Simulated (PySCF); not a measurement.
Gas-phase reaction: 4 Si2H5 + F2 = 2 SiHF + 6 SiH3

Computed with PySCF (xtb for GFN2) and rigid-rotor harmonic-oscillator thermochemistry at 1 bar. † marks an energy on the PBE0/def2-TZVP geometry and frequencies; other levels use their own. CCSD(T) freezes the core. Open shells (unrestricted): Si2H5 (multiplicity 2), SiH3 (multiplicity 2); the rest are closed-shell singlets. GFN2 has no spin-polarisation term. B3LYP is the form with VWN-RPA correlation. Si2H5, SiHF: computed as isolated molecules; such fragments, hydroxides, amides, oligomers or adducts are transient or little studied in the gas. CCSD(T) isn't extrapolated to the basis-set limit; its ΔH°(298 K) is -49.2 kJ in def2-SVP and -49.8 kJ in def2-TZVPP. The harmonic model lacks anharmonicity and excited electronic states, which grow with temperature; levels with a mode under 35 cm⁻¹ are left out. Internal rotation in Si2H5 is treated as a harmonic vibration of one conformer, which makes the entropy rough.

ΔH° and ΔS° at 298 K: B3LYP/def2-TZVP† -83 kJ, 410 J/K; BLYP/def2-TZVP† -91 kJ, 410 J/K; CCSD(T)/def2-SVP† -49 kJ, 410 J/K; CCSD(T)/def2-TZVPP† -50 kJ, 410 J/K; GFN2-xTB -49 kJ, 404 J/K.

Question: With the heat capacities included, give log10 K (1 bar) at 500, 1000, 1600, 1800, 2500 K from B3LYP/def2-TZVP†, BLYP/def2-TZVP†, CCSD(T)/def2-SVP†, CCSD(T)/def2-TZVPP†, GFN2-xTB.

Answer: 
```csv
T (K),B3LYP/def2-TZVP†,BLYP/def2-TZVP†,CCSD(T)/def2-SVP†,CCSD(T)/def2-TZVPP†,GFN2-xTB
500,29.9,30.7,26.4,26.5,26.2
1000,24.8,25.2,23.1,23.1,22.9
1600,22.4,22.6,21.3,21.3,21.0
1800,21.8,22.1,20.9,20.9,20.6
2500,20.5,20.6,19.8,19.8,19.4
```
